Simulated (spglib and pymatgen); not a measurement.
**Ti5Sb2Rh in I4/mcm**

Space group I4/mcm (No. 140); a = 10.495 Å, b = 10.495 Å, c = 5.236 Å, α = 90.00°, β = 90.00°, γ = 90.00°

```csv
atom,site,symmetry,x,y,z
Ti,16k,m..,0.2108,0.0733,0.0000
Ti,4b,-42m,0.0000,0.5000,0.2500
Sb,8h,m.2m,0.1634,0.3366,0.0000
Rh,4a,422,0.0000,0.0000,0.2500
```

Task: How many optical modes are there at Γ, of which symmetry, and which show in IR and Raman spectra?

Result: Point group 4/mmm, 16 atoms in the primitive cell, 48 modes. Γ = 3A1g + 4A2g + 3B1g + 4B2g + 5Eg + A1u + 4A2u + 2B1u + B2u + 8Eu. Acoustic: A2u + Eu. IR active: 3A2u + 7Eu. Raman active: 3A1g + 3B1g + 4B2g + 5Eg. Silent: 4A2g + A1u + 2B1u + B2u. (Labels as in phonopy's character tables, standard setting.)

The structure is the DFT-relaxed one (GGA, GGA+U or r2SCAN) of Materials Project entry mp-16687. By spglib and pymatgen, symprec 0.01 Å.
